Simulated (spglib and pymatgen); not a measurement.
Space group Pnma (No. 62); a = 4.9640 Å, b = 9.3769 Å, c = 11.5330 Å, α = β = γ = 90.00°

```csv
atom,site,symmetry,x,y,z
V,4c,.m.,0.1424,0.2500,0.4541
Cl,4c,.m.,0.2416,0.7500,0.1326
Cl,8d,1,0.2769,0.0611,0.3685
O,4c,.m.,0.3231,0.2500,0.0506
```

The cell is strained by -3 % along [111]; perpendicular directions and fractional coordinates are kept.

Q: Give the symmetry of the changed crystal and its independent sites.

A: Triclinic, point group -1 (order 2, from 8), Pearson symbol aP20. (No energy is implied.) Sites in one of the equivalent settings:

Space group P-1 (No. 2); a = 4.9492 Å, b = 9.2771 Å, c = 11.3469 Å, α = 91.53°, β = 90.80°, γ = 90.65°

```csv
atom,site,symmetry,x,y,z
V,2i,1,0.1424,0.2500,0.4541
V,2i,1,0.6424,0.2500,0.0459
Cl,2i,1,0.2584,0.2500,0.6326
Cl,2i,1,0.2416,0.7500,0.1326
Cl,2i,1,0.7769,0.0611,0.1315
Cl,2i,1,0.2769,0.0611,0.3685
Cl,2i,1,0.2769,0.4389,0.3685
Cl,2i,1,0.7769,0.4389,0.1315
O,2i,1,0.1769,0.7500,0.5506
O,2i,1,0.3231,0.2500,0.0506
```

The structure is the DFT-relaxed one (GGA, GGA+U or r2SCAN) of Materials Project entry mp-22938. By spglib and pymatgen, symprec 0.01 Å.
